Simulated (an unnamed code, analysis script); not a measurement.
# Stoner picture of MnSb

Aim: the energy of MnSb as its total moment is fixed at a series of values, and its answer to a field.

Calculated with the unnamed code; PBE, PAW set soft_2.

The database entry behind the starting cell differs from later determinations by our own check (a about 0.5 % long), so it need not match the best structure at ambient conditions.

### Step 1. Set-up

Symmetry: P6_3/mmc, No. 194, hexagonal system. Conventional cell: a = 4.150 Å, b = 4.150 Å, c = 5.780 Å, α = 90.00°, β = 90.00°, γ = 120.00°. Nearest to Mn lie 6 Sb at 2.80 Å and 2 Mn at 2.89 Å. Sb has 6 Mn at 2.80 Å nearest. Farther neighbours are not listed.

Coordinates:

```cif
data_structure
_symmetry_space_group_name_H-M 'P 1'
_symmetry_Int_Tables_number 1
_cell_length_a 4.1500
_cell_length_b 4.1500
_cell_length_c 5.7800
_cell_angle_alpha 90.000
_cell_angle_beta 90.000
_cell_angle_gamma 120.000
_cell_volume 86.21
loop_
_atom_site_label
_atom_site_type_symbol
_atom_site_fract_x
_atom_site_fract_y
_atom_site_fract_z
_atom_site_occupancy
Mn1 Mn 0.00000 0.00000 0.00000 1
Mn2 Mn 0.00000 0.00000 0.50000 1
Sb3 Sb 0.33333 0.66667 0.25000 1
Sb4 Sb 0.66667 0.33333 0.75000 1
```

The cell of this run holds 4 atoms, 2 of them with a starting moment; values «a cell» refer to the cell of the run in question.

### Step 2. The collinear state

First a free collinear run, to see which state the typed moments lead to.

Input file input.yaml:

```yaml
crystal:
  lattice:
    - [4.15, 0.0, 0.0]
    - [-2.075, 3.5940054257, 0.0]
    - [0.0, 0.0, 5.78]
  atoms:
    - { symbol: Mn, position: [0.0, 0.0, 0.0], spin: 3.5 }
    - { symbol: Mn, position: [0.0, 0.0, 0.5], spin: 3.5 }
    - { symbol: Sb, position: [0.3333333333, 0.6666666667, 0.25] }
    - { symbol: Sb, position: [0.6666666667, 0.3333333333, 0.75] }
magnetization:
  spin_polarized: true
kpoints:
  mp_grid: { grid: [10, 10, 6] }
hamiltonian:
  xc: pbe
scf:
  occupations: { method: fermi_dirac, width: 0.05 }
  max_iter: 120
  convergence: { dr2_threshold: 1.0e-08 }
output:
  write_density: true
  write_potential: true
  elf: true
  volumetric_format: npy
```

On the command line:

```
$ dft run input.yaml --threads 1 --pin off --max-ram 2560MiB --backend cpu --events-out ev --progress --plain --runs-dir out
```

Numbers of over 12 decimals in the logs are rounded to 6 here.

Log:

```text
Engine: dft, aarch64-unknown-linux-gnu
Pseudopotentials: kind: paw
Pseudopotential: Mn, paw, valence charge 15, recommended cutoff 420 eV (normal), Mn.paw
Pseudopotential: Sb, paw, valence charge 15, recommended cutoff 420 eV (normal), Sb.paw
Functional definition: PBE
  parameter kappa = 0.804
  parameter beta = 0.066725
  exchange = pbe_x(kappa = kappa, mu = beta*pi^2/3)
  correlation = pbe_c(beta = beta)
Crystal: 4 atoms, lattice volume = 86.209 Å³
Basis set: ecut = 420 eV, 1657 PW (Γ)
Bands: 41, of which v1, the nominal top of the filled ones, is band 30 counted from 1 (29 counted from 0)
Symmetry: 24 space group operations
Space group: P63/mmc (ITA 194), of the structure as read, at distance tolerance 4.4e-5 Å
Magnetic group: BNS 194.263 (UNI 1493), of the structure as read, at distance tolerance 4.4e-5 Å
k-points: 56 of 600
Non-local potential: Mn, projectors of the file, l = 0: 3, l = 1: 2, l = 2: 3, l = 3: 1
Non-local potential: Sb, projectors of the file, l = 0: 2, l = 1: 2, l = 2: 2, l = 3: 2
PAW form: soft (Blöchl's): semilocal exchange-correlation on the pseudo side does not see the compensation charge
PAW one-centre angular grid: Mn, 590 points (default); XC on 64 Gauss nodes
PAW one-centre angular grid: Sb, 590 points (default); XC on 64 Gauss nodes
Initial density: superposition of atomic densities (chi_scale 0.1, normalization cell)
Starting moments: Σ|m| = 7 μB on 2 of 4 sites
Initial wavefunctions: pseudopotential atomic-orbital guess
Functional: x = pbe(κ = 0.804, μ = 0.219515), c = pbe(β = 0.066725)
iter 1 solved again at ethr=8.30e-4 eV; its pass at ethr=3.10e-3 eV (dr2=4.98e-1 eV) is discarded
SCF iter   1: F=—  HF=-20765.403228 eV  |F-HF|=—  |Δ(HF+E_count)|=         —  Δρ=2.06e-2 (↑2.06e-2 ↓1.88e-2)  dr2=5.06e-1  dr2_m=2.18e-1  M=6.820 μB ∫|m|=7.530 μB  β_m=0.30  ethr=8.30e-4  ⟨swp⟩=1.4  Hψ=23869  notcnv=0
Mixer restart at iter 1: flushing history
preconditioner: auto → Kerker (q_TF=auto, 2.568 Å⁻¹)  [metal: Δε(μ)=0.010 eV  Ē_g=7.275 eV  σ=0.050 eV  W_gap=0.05  n_scr=22 (ndim 8)  ℏωp=19.6 eV  f_vac=0.000  D(μ)=1.87/eV (n_scr^D=8)]
spin=Collinear: Kerker preconditioning applied to the charge; magnetization (m = ρ↑ − ρ↓) channel mixes plain (no charge-response kernel on spin).
SCF iter   2: F=—  HF=-20765.869530 eV  |F-HF|=—  |Δ(HF+E_count)|=   4.66e-1  Δρ=1.80e-2 (↑1.80e-2 ↓1.29e-2)  dr2=5.10e-1  dr2_m=1.16e-1  M=6.785 μB ∫|m|=7.546 μB  β_m=0.65  ethr=8.30e-4  ⟨swp⟩=2.0  Hψ=5748  notcnv=0  defer=1
SCF iter   3: F=—  HF=-20766.688612 eV  |F-HF|=—  |Δ(HF+E_count)|=   8.19e-1  Δρ=5.84e-3 (↑5.40e-3 ↓5.84e-3)  dr2=1.63e-1  dr2_m=6.95e-3  M=6.663 μB ∫|m|=7.507 μB  β_m=0.74  ethr=8.30e-4  ⟨swp⟩=3.1  Hψ=8870  notcnv=0  defer=1
SCF iter   4: F=—  HF=-20766.672671 eV  |F-HF|=—  |Δ(HF+E_count)|=         —  Δρ=5.62e-3 (↑5.62e-3 ↓3.93e-3)  dr2=1.35e-1  dr2_m=1.30e-3  M=6.670 μB ∫|m|=7.540 μB  β_m=0.74  ethr=2.71e-4  ⟨swp⟩=2.2  Hψ=7655  notcnv=0  defer=305
Mixer restart at iter 4: flushing history
SCF iter   5: F=—  HF=-20766.657138 eV  |F-HF|=—  |Δ(HF+E_count)|=   1.55e-2  Δρ=5.87e-3 (↑5.87e-3 ↓2.45e-3)  dr2=3.55e-2  dr2_m=3.08e-3  M=6.658 μB ∫|m|=7.517 μB  β_m=0.64  ethr=2.25e-4  ⟨swp⟩=3.0  Hψ=8329  notcnv=0  defer=305
SCF iter   6: F=—  HF=-20766.650597 eV  |F-HF|=—  |Δ(HF+E_count)|=   6.54e-3  Δρ=1.22e-3 (↑1.22e-3 ↓1.17e-3)  dr2=1.10e-2  dr2_m=1.17e-4  M=6.677 μB ∫|m|=7.547 μB  β_m=0.78  ethr=5.91e-5  ⟨swp⟩=2.0  Hψ=9314  notcnv=0  defer=312
SCF iter   7: F=—  HF=-20766.650795 eV  |F-HF|=—  |Δ(HF+E_count)|=   1.99e-4  Δρ=9.54e-4 (↑5.02e-4 ↓9.54e-4)  dr2=1.82e-3  dr2_m=1.02e-4  M=6.696 μB ∫|m|=7.572 μB  β_m=0.89  ethr=1.84e-5  ⟨swp⟩=1.6  Hψ=5060  notcnv=0  defer=312
SCF iter   8: F=—  HF=-20766.651549 eV  |F-HF|=—  |Δ(HF+E_count)|=   7.54e-4  Δρ=5.80e-4 (↑5.80e-4 ↓4.56e-4)  dr2=1.12e-3  dr2_m=5.00e-6  M=6.702 μB ∫|m|=7.586 μB  β_m=0.95  ethr=3.04e-6  ⟨swp⟩=2.1  Hψ=8246  notcnv=0  defer=312
SCF iter   9: F=—  HF=-20766.651407 eV  |F-HF|=—  |Δ(HF+E_count)|=   1.43e-4  Δρ=1.15e-4 (↑1.15e-4 ↓1.11e-4)  dr2=7.89e-5  dr2_m=1.01e-7  M=6.702 μB ∫|m|=7.585 μB  β_m=0.97  ethr=1.87e-6  ⟨swp⟩=1.8  Hψ=5138  notcnv=0  defer=310
SCF iter  10: F=—  HF=-20766.651415 eV  |F-HF|=—  |Δ(HF+E_count)|=   8.51e-6  Δρ=6.46e-5 (↑4.57e-5 ↓6.46e-5)  dr2=1.47e-5  dr2_m=9.60e-8  M=6.702 μB ∫|m|=7.585 μB  β_m=0.91  ethr=1.32e-7  ⟨swp⟩=1.9  Hψ=5105  notcnv=0  defer=310
SCF iter  11: F=—  HF=-20766.651415 eV  |F-HF|=—  |Δ(HF+E_count)|=   8.40e-7  Δρ=1.99e-5 (↑1.20e-5 ↓1.99e-5)  dr2=1.08e-6  dr2_m=1.55e-8  M=6.702 μB ∫|m|=7.585 μB  β_m=0.95  ethr=2.44e-8  ⟨swp⟩=2.1  Hψ=5428  notcnv=0  defer=310
SCF iter  12: F=—  HF=-20766.651415 eV  |F-HF|=—  |Δ(HF+E_count)|=   2.13e-8  Δρ=3.14e-6 (↑1.12e-6 ↓3.14e-6)  dr2=1.66e-8  dr2_m=1.47e-9  M=6.702 μB ∫|m|=7.585 μB  β_m=0.98  ethr=1.80e-9  ⟨swp⟩=2.0  Hψ=5695  notcnv=0  defer=310
SCF iter  13: F=—  HF=-20766.651415 eV  |F-HF|=—  |Δ(HF+E_count)|=   8.79e-9  Δρ=1.68e-6 (↑8.45e-7 ↓1.68e-6)  dr2=6.47e-9  dr2_m=1.59e-10  M=6.702 μB ∫|m|=7.585 μB  β_m=0.99  ethr=2.76e-11  ⟨swp⟩=2.0  Hψ=5984  notcnv=0  defer=310
SCF iter  14: F=-20766.651415 eV  HF=-20766.651415 eV  |F-HF|=1.24e-9  |Δ(HF+E_count)|=  9.86e-10  Δρ=6.00e-7 (↑5.96e-7 ↓6.00e-7)  dr2=1.24e-9  dr2_m=1.79e-12  M=6.702 μB ∫|m|=7.585 μB  ethr=1.08e-11  ⟨swp⟩=6.8  Hψ=15808  notcnv=0
SCF 1 converged in 14 iterations: F = -20766.651415 eV  dr2 = 1.24e-9
  greatest PAW one-centre occupation: 1.002 electrons in one spin orbital (limit 2), on the Mn atom at site 1 (counted from 0), in its partial waves of l = 1
SCF converged after 14 iterations
Magnetization: 6.7020 μB (33.3510 up, 26.6490 down)
Absolute magnetization: 7.5922 μB (∫|ρ↑−ρ↓|, with the PAW one-centre terms)
Spin contamination: 0.3309 ħ² per cell (⟨S²⟩ above its minimum at these occupations)
Per-site moments (μB) at R_I (Å): [(3.435380, 1.154179), (3.435380, 1.154179), (-0.126193, 1.154179), (-0.126193, 1.154179)]
Free energy (F): -20766.651415 eV
Harris-Foulkes:  -20766.651415 eV  (|F-HF|=1.24e-9)
Internal energy: -20766.636873 eV  (E = F + TS)
E sigma→0 (E₀):  -20766.644144 eV
Entropy (-TS):   -0.014542 eV (-3.635 meV/atom)
Fermi energy:    12.077102 eV
--- Per-component energies (eV) ---
  E_band       = -837.354086
  E_kinetic    = 1019.400066
  E_local      = -7410.777274  (includes V_loc(G=0)·N_el)
  E_nonlocal   = 1222.178700
  E_hartree    = 3208.248526
  E_xc         = -501.079914
  E_vxc        = -479.418549  (∫ρ·V_xc dr)
  E_paw        = -11762.432256  (= ΣΔE_a)
  E_vpaw       = -1605.236858  (= ΣTr[D̂ρ^β])
  E_aug_tail   = -0.000022  (compensation charges beyond the density's cutoff)
  E_ewald      = -6542.174698
  E_smearing   = -0.014542  (= −TS)
  E_closure    = 0.000000  (closes the sum)
  Σ components = -20766.651415   (vs F -20766.651415, Δ=0.00e0)
--- Band table (eV; the first three rows and the last of 112) ---
  k-point 0 ↑: bands = [... 26 lower, 9.4506, 9.4506, 10.1918, 10.1918, 11.5482, 12.5404, 12.5404, 14.3208, ... 7 higher]
  k-point 1 ↑: bands = [... 26 lower, 9.3636, 9.3636, 10.0465, 10.0465, 11.4197, 12.7687, 12.7687, 13.8749, ... 7 higher]
  k-point 2 ↑: bands = [... 26 lower, 9.3223, 9.3223, 9.7702, 9.7702, 11.2096, 12.5309, 13.2716, 13.2716, ... 7 higher]
  k-point 55 ↓: bands = [... 26 lower, 12.5160, 12.5160, 12.8188, 12.8188, 13.1111, 13.1111, 13.5099, 13.5099, ... 7 higher]
```

It took 31 s on 1 thread of Arm Neoverse V2, shared host; peak memory 0.55 GiB.

Spin moment in the atom's sphere by atom:

```tsv
atom	spin moment in the atom's sphere (μB)
Mn1	3.44
Mn2	3.44
Sb3	-0.13
Sb4	-0.13
```

Tables count atoms from 1; parts of the log count from 0.

The run ends ferromagnetic on the main sites, with smaller opposed moments on others, with a net moment of 6.70 μB a cell. Only this order was typed.

Spin density in the ac plane at fractional y = 0.000, with atoms of Mn within 0.2 Å of it.

Ten even steps from '0' (0.0 e/Å³) to '9' (6.0 e/Å³), each cell a mean:
```
64000000000014
21000000000001
00000000000000
00000000000000
00000000000000
00000000000000
00000000000000
21000000000001
84100000000025
95100000000026
42000000000013
00000000000000
00000000000000
00000000000000
00000000000000
00000000000000
10000000000000
53000000000013
95100000000027
```
Columns run along a (4.1 Å), rows up along c (5.8 Å). Atoms in or near the plane, at fractional coordinates: Mn at (0.00, 0.00), Mn at (0.00, 0.50).

Valence density in the ac plane at fractional y = 0.000, with atoms of Mn within 0.2 Å of it. It is the smooth field of the valence electrons, not physical close to the nuclei.

Ten steps, logarithmic in the rise over the least value, from '_' (0 e/Å³) to '@' (25 e/Å³), each cell a mean:
```
@@%%==..______________::**%%
**++--..______________..==**
::::..__________________..::
..__________________________
______________..____________
..________________________..
--::..__________________..--
##**--..______________..==**
@@%%++::______________::**%%
@@%%++::______________::**@@
%%##--..______________::++##
====..________________..::==
....____________________....
____________________________
____________________________
::..____________________....
++==::________________..--==
%%##==..______________::++%%
@@%%++::______________::##@@
```
Columns run along a (4.1 Å), rows up along c (5.8 Å). Atoms in or near the plane, at fractional coordinates: Mn at (0.00, 0.00), Mn at (0.00, 0.50).

ELF in the ac plane at fractional y = 0.000, with atoms of Mn within 0.2 Å of it. It is the smooth field of the valence electrons, not physical close to the nuclei.

Values, 19 rows by 14 columns, each cell a mean:
```
0.82 0.71 0.39 0.18 0.21 0.29 0.31 0.31 0.31 0.27 0.17 0.21 0.53 0.75
0.59 0.47 0.24 0.17 0.29 0.38 0.41 0.41 0.40 0.36 0.23 0.17 0.32 0.51
0.25 0.20 0.17 0.26 0.42 0.48 0.47 0.46 0.48 0.47 0.36 0.23 0.17 0.22
0.21 0.22 0.29 0.39 0.50 0.50 0.45 0.43 0.47 0.51 0.47 0.36 0.25 0.22
0.30 0.31 0.37 0.45 0.52 0.50 0.43 0.42 0.46 0.51 0.50 0.43 0.34 0.31
0.21 0.21 0.27 0.38 0.49 0.50 0.45 0.44 0.47 0.51 0.46 0.35 0.24 0.21
0.30 0.23 0.17 0.23 0.40 0.47 0.46 0.46 0.47 0.46 0.34 0.20 0.18 0.26
0.62 0.50 0.25 0.17 0.28 0.37 0.40 0.39 0.39 0.35 0.22 0.17 0.35 0.54
0.85 0.74 0.41 0.19 0.20 0.27 0.30 0.30 0.29 0.26 0.16 0.23 0.56 0.78
0.87 0.77 0.44 0.20 0.19 0.26 0.28 0.28 0.28 0.25 0.16 0.24 0.59 0.81
0.72 0.61 0.31 0.17 0.24 0.33 0.36 0.36 0.35 0.31 0.19 0.18 0.43 0.65
0.40 0.31 0.18 0.20 0.36 0.44 0.45 0.44 0.45 0.43 0.29 0.18 0.22 0.34
0.19 0.18 0.22 0.33 0.47 0.50 0.46 0.45 0.48 0.50 0.42 0.29 0.19 0.18
0.28 0.29 0.35 0.44 0.52 0.50 0.44 0.42 0.46 0.51 0.50 0.41 0.32 0.28
0.26 0.28 0.34 0.43 0.51 0.50 0.44 0.42 0.46 0.51 0.49 0.41 0.31 0.27
0.21 0.18 0.20 0.30 0.45 0.49 0.46 0.45 0.48 0.49 0.40 0.27 0.18 0.19
0.44 0.34 0.18 0.19 0.34 0.43 0.44 0.44 0.44 0.41 0.28 0.17 0.23 0.38
0.77 0.65 0.35 0.17 0.22 0.31 0.34 0.34 0.33 0.29 0.18 0.20 0.48 0.70
0.88 0.78 0.45 0.20 0.18 0.25 0.28 0.28 0.27 0.24 0.16 0.24 0.60 0.82
```
Columns run along a (4.1 Å), rows up along c (5.8 Å). Atoms in or near the plane, at fractional coordinates: Mn at (0.00, 0.00), Mn at (0.00, 0.50).

### Step 3. Denser mesh

Levels at the Fermi energy are partly filled, so moments and energy differences can hang on the k-mesh, and the state is solved again on a denser one.

input.yaml, the sections that differ from step 2:

```yaml
crystal:
  lattice:
    - [4.15, 0.0, 0.0]
    - [-2.075, 3.5940054257, 0.0]
    - [0.0, 0.0, 5.78]
  atoms:
    - { symbol: Mn, position: [0.0, 0.0, 0.0], spin: 3.44 }
    - { symbol: Mn, position: [0.0, 0.0, 0.5], spin: 3.44 }
    - { symbol: Sb, position: [0.3333333333, 0.6666666667, 0.25] }
    - { symbol: Sb, position: [0.6666666667, 0.3333333333, 0.75] }
kpoints:
  mp_grid: { grid: [11, 11, 7] }
basis:
  ecutwfc: 420.0
checkpoint:
  read: start
  write: ck
  compress: false
  write_wavefunctions: false
  write_every: 100000
# magnetization, hamiltonian, scf: as in step 2
# output: removed
```

On the command line:

```
$ dft run input.yaml --threads 2 --pin off --max-ram 5120MiB --backend cpu --events-out ev --progress --plain --runs-dir out
```

Log:

```text
[...]
Absolute magnetization: 7.6048 μB (∫|ρ↑−ρ↓|, with the PAW one-centre terms)
[...]
Per-site moments (μB) at R_I (Å): [(3.445016, 1.154179), (3.445016, 1.154179), (-0.123656, 1.154179), (-0.123656, 1.154179)]
Free energy (F): -20766.647056 eV
[...]
Internal energy: -20766.629228 eV  (E = F + TS)
E sigma→0 (E₀):  -20766.638142 eV
Entropy (-TS):   -0.017827 eV (-4.457 meV/atom)
Fermi energy:    12.068962 eV
[...]
[key lines of the parts left out:]
SCF converged after 7 iterations
Magnetization: 6.7366 μB (33.3683 up, 26.6317 down)
```

It took 9.6 s on 2 threads; peak memory 0.57 GiB; 19 s of CPU time.

Spin moment in the atom's sphere by atom:

```tsv
atom	spin moment in the atom's sphere (μB)
Mn1	3.45
Mn2	3.45
Sb3	-0.12
Sb4	-0.12
```

The run ends ferromagnetic on the main sites, with smaller opposed moments on others, with a net moment of 6.74 μB a cell, against 6.70 μB on the first mesh.

### Step 4. Without spin

The state without spin is the zero of E(M).

input.yaml, the sections that differ from step 3:

```yaml
crystal:
  lattice:
    - [4.15, 0.0, 0.0]
    - [-2.075, 3.5940054257, 0.0]
    - [0.0, 0.0, 5.78]
  atoms:
    - { symbol: Mn, position: [0.0, 0.0, 0.0] }
    - { symbol: Mn, position: [0.0, 0.0, 0.5] }
    - { symbol: Sb, position: [0.3333333333, 0.6666666667, 0.25] }
    - { symbol: Sb, position: [0.6666666667, 0.3333333333, 0.75] }
# kpoints, hamiltonian, scf, basis: as in step 3
# magnetization: removed
# checkpoint: removed
```

On the command line:

```
$ dft run input.yaml --threads 1 --pin off --max-ram 2560MiB --backend cpu --events-out ev --progress --plain --runs-dir out
```

Log:

```text
[...]
Crystal: 4 atoms, lattice volume = 86.209 Å³
Basis set: ecut = 420 eV, 1657 PW (Γ)
Bands: 35, of which v1, the nominal top of the filled ones, is band 30 counted from 1 (29 counted from 0)
Symmetry: 24 space group operations
[...]
k-points: 64 of 847
[...]
SCF iter   1: F=—  HF=-20764.650431 eV  |F-HF|=—  |Δ(HF+E_count)|=         —  Δρ=9.76e-3  dr2=2.89e-2  ethr=1.77e-3  ⟨swp⟩=6.0  Hψ=8513  notcnv=0
[...]
SCF iter   9: F=-20764.645402 eV  HF=-20764.645402 eV  |F-HF|=4.66e-10  |Δ(HF+E_count)|=  8.51e-10  Δρ=9.54e-7  dr2=8.39e-10  ethr=1.67e-11  ⟨swp⟩=2.7  Hψ=4496  notcnv=0
SCF 1 converged in 9 iterations: F = -20764.645402 eV  dr2 = 8.39e-10
[...]
SCF converged after 9 iterations
Free energy (F): -20764.645402 eV
[...]
Internal energy: -20764.550937 eV  (E = F + TS)
E sigma→0 (E₀):  -20764.598170 eV
Entropy (-TS):   -0.094465 eV (-23.616 meV/atom)
Fermi energy:    11.554276 eV
[...]
```

Elapsed: 7.5 s, on 1 thread; peak memory 0.41 GiB.

The free collinear run lies 2002 meV below it.

### Step 5. Without spin, levels printed

input.yaml: that of step 4 with these lines changed.

```diff
@@ -20 +20,3 @@
   ecutwfc: 420.0
+output:
+  eigenvalues: true
```

Log:

```text
[...]
Crystal: 4 atoms, lattice volume = 86.209 Å³
Basis set: ecut = 420 eV, 1657 PW (Γ)
Bands: 36, of which v1, the nominal top of the filled ones, is band 30 counted from 1 (29 counted from 0)
Symmetry: 24 space group operations
[...]
k-points: 64 of 847
[...]
--- Band table (eV; the first three rows and the last of 64) ---
  k-point 0: bands = [... 26 lower, 11.0933, 11.0933, 11.7538, 11.7538, 12.4785, 12.4785, 12.8820, 14.4112, ... 2 higher]
  k-point 1: bands = [... 26 lower, 10.8881, 10.8881, 11.5998, 11.5998, 12.7065, 12.8159, 12.8159, 13.8615, ... 2 higher]
  k-point 2: bands = [... 26 lower, 10.7902, 10.7902, 11.3940, 11.3940, 12.3230, 12.8291, 13.4045, 13.4045, ... 2 higher]
  k-point 63: bands = [... 26 lower, 10.9342, 11.1552, 11.2063, 11.2454, 11.6870, 11.7598, 11.9116, 12.0472, ... 2 higher]
[key lines of the parts left out:]
SCF converged after 9 iterations
Free energy (F): -20764.645402 eV
Fermi energy:    11.554283 eV
```

It took 7.8 s on 1 thread; peak memory 0.41 GiB.

[end of part 1 of 2]

[Logs and program files are shortened in this print: banners, set-up blocks, solver, clock and traceback lines can be left out without a mark of their own.]

[Logs are printed without paths, hosts, clocks, repeated set-up lines and the standing remarks that a program may print on its own settings, such as how far it seeks lower states.]

[Hosts, paths, dates, database ids (printed as entryN), source tags and the programs' standing remarks are cut or masked in the printed files.]
